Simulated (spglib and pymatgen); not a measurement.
A powder of EuGe3Ir is tetragonal.

Simulated powder pattern, Cu Kα, λ = 1.54184 Å (kinematic, ideal powder, no thermal factors, no anomalous dispersion; the 18 strongest lines at most, above 1 %, up to 2θ = 90°):

| 2θ (°) | I/Imax (%) |
|---|---|
| 17.50 | 11 |
| 21.72 | 36 |
| 28.22 | 47 |
| 33.24 | 100 |
| 33.40 | 78 |
| 40.33 | 83 |
| 45.89 | 27 |
| 46.27 | 10 |
| 49.36 | 27 |
| 53.22 | 53 |
| 58.36 | 28 |
| 62.32 | 22 |
| 65.57 | 23 |
| 68.84 | 12 |
| 68.93 | 19 |
| 77.26 | 12 |
| 82.92 | 15 |
| 88.76 | 9.8 |

Q: Index the lines and give the lattice centring and cell parameters.

A: Centring I, a = 4.4723 Å, b = 4.4723 Å, c = 10.1348 Å, α = 90.00°, β = 90.00°, γ = 90.00°. Lines: 17.50° (002), 21.72° (101), 28.22° (110), 33.24° (103), 33.40° (112), 40.33° (200), 45.89° (114), 46.27° (211), 49.36° (105), 53.22° (213), 58.36° (220), 62.32° (116), 65.57° (215), 68.84° (303), 68.93° (312), 77.26° (314), 82.92° (323), 88.76° (208). The structure behind the pattern has space group I4mm (No. 107); the lines alone need not fix it.

The structure is the DFT-relaxed one (GGA, GGA+U or r2SCAN) of Materials Project entry mp-1068715. Worked out with spglib and pymatgen to 0.01 Å.
